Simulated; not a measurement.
**Habitual settings against a tight run: Nb2BS (P1, 8 atoms in the cell)**

Self-consistent single point.

```
CELL_PARAMETERS angstrom
      3.37301     0.00000     0.00000
     -1.68650     2.92111     0.00000
      0.00000     0.00000    11.69780
ATOMIC_POSITIONS crystal
  Nb 0.32028 0.65668 0.09959
  Nb 0.65495 0.33038 0.90018
  Nb 0.67387 0.33668 0.60012
  Nb 0.33769 0.66950 0.39853
  B  0.99873 0.00529 0.99997
  B  0.00794 0.01005 0.50355
  S  0.33665 0.65454 0.74895
  S  0.66990 0.33688 0.24913
```

Method of the run: PBEsol, default PAW files made with PBE (plane waves).

Base settings: basis.ecutwfc = 420 eV; kpoints.mp_grid.grid = 8 8 2; hamiltonian.xc = pbesol; hamiltonian.pseudopotentials = {kind: paw} (the program's default PAW files); scf.occupations.method = fermi_dirac; scf.occupations.width = 0.1 eV.

Tight run (finer mesh or higher cutoff; not a proven limit): basis.ecutwfc: 420 eV → 590 eV; kpoints.mp_grid.grid: 8 8 2 → 11 11 3; scf.convergence.dr2_threshold: default (1e-07 eV) → 1e-09 eV. It gave Fermi level (on the code's own zero) 15.71 eV; pressure -7.52 GPa; largest force (vector length) 0.733 eV/Å.

Quick runs, as changes from the base:
- A: the base itself
- B: basis.ecutwfc: 420 eV → 295 eV; kpoints.mp_grid.grid: 8 8 2 → 4 4 4; hamiltonian.xc: pbesol → lda; scf.occupations.method: fermi_dirac → gaussian; scf.occupations.width: 0.1 eV → 0.5 eV [LDA (PW92)]
- C: kpoints.mp_grid.grid: 8 8 2 → 4 4 4
- D: basis.ecutwfc: 420 eV → 250 eV; kpoints.mp_grid.grid: 8 8 2 → 1 1 1; scf.occupations.width: 0.1 eV → 0.272 eV
- E: basis.ecutwfc: 420 eV → 210 eV; kpoints.mp_grid.grid: 8 8 2 → 4 4 4; hamiltonian.xc: pbesol → lda; scf.occupations.width: 0.1 eV → 0.272 eV [LDA (PW92)]

Energies are extrapolated to zero smearing width, which holds to low order in the width alone.

Dashes: energy of B, E, another energy zero.

† marks runs with another functional, U, potentials or spin treatment: their distance from the tight run is not a convergence error alone.

The count of work is k-points × plane waves × bands × iterations; it is no time. 

Pressures in the table are the program's without its Pulay estimate, at a fixed set of plane waves; the tight run's value above holds the estimate.

The starting cell comes from a database of computed structures (which also holds hypothetical and non-ambient phases and stackings), without a prior relaxation at this level. Its atoms were displaced at random from the sites of space group no. 194. Spin polarisation is off. In the base run, with a pressure of about -7 GPa the cell is away from its equilibrium volume at this level.

```csv
run,energy less tight (meV/atom),pressure less tight (GPa),largest miss in a force vector (eV/Å),count of work / tight
A,2.5,0.05,0.016,0.17
B†,–,-6.94,0.168,0.053
C,13.1,0.14,0.237,0.089
D,2034.1,7.05,5.254,0.0017
E†,–,-56.80,0.536,0.037
```

Among the runs at the tight run's level, the energy misses run from 2.5 to 2034.1 meV/atom.

Left out of this page: 1 run of the series outside the window shown, repeating another row's setting, or not comparable.

Keys are those of the program.
